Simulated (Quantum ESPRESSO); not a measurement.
Cs3YBr6, space group Fm-3m (No. 225):

```yaml
crystal:
  lattice:
    - [0.00000, 6.22775, 6.22775]
    - [6.22775, 0.00000, 6.22775]
    - [6.22775, 6.22775, 0.00000]
  atoms:
    - { symbol: Cs, position: [0.75000, 0.75000, 0.75000] }
    - { symbol: Cs, position: [0.25000, 0.25000, 0.25000] }
    - { symbol: Cs, position: [0.50000, 0.50000, 0.50000] }
    - { symbol: Y, position: [0.00000, 0.00000, 0.00000] }
    - { symbol: Br, position: [0.77506, 0.22494, 0.22494] }
    - { symbol: Br, position: [0.22494, 0.77506, 0.77506] }
    - { symbol: Br, position: [0.22494, 0.77506, 0.22494] }
    - { symbol: Br, position: [0.77506, 0.22494, 0.77506] }
    - { symbol: Br, position: [0.22494, 0.22494, 0.77506] }
    - { symbol: Br, position: [0.77506, 0.77506, 0.22494] }
```
The geometry is a computed Materials Project entry, not a measured one. It is Cs3YBr6 in Fm-3m; whether this form has been observed was not checked. Stability against distortions was not tested. The run has no spin polarisation.

```json
[
 {"site": "Cs1", "Wyckoff letter": "c", "site symmetry": "-43m"},
 {"site": "Cs2", "Wyckoff letter": "b", "site symmetry": "m-3m"},
 {"site": "Y", "Wyckoff letter": "a", "site symmetry": "m-3m"},
 {"site": "Br", "Wyckoff letter": "e", "site symmetry": "4mm"}
]
```

Cores are frozen. Against all-electron runs on small test molecules, this scheme's |Vzz| missed by −5 % on Br.

Task: Where does symmetry force the field gradient to vanish or to be axial, and what does PBE PAW (JTH datasets; density from pw.x of a modified build of Quantum ESPRESSO, gradients reconstructed from it by a script) give?

Result: 
```tsv
site	by symmetry	Vzz (a.u.)	η_Q
Cs1	vanishes (cubic site)	0	–
Cs2	vanishes (cubic site)	0	–
Y	vanishes (cubic site)	0	–
Br	axial, η = 0 (an axis of order 3 or more)	0.754	0.00
```
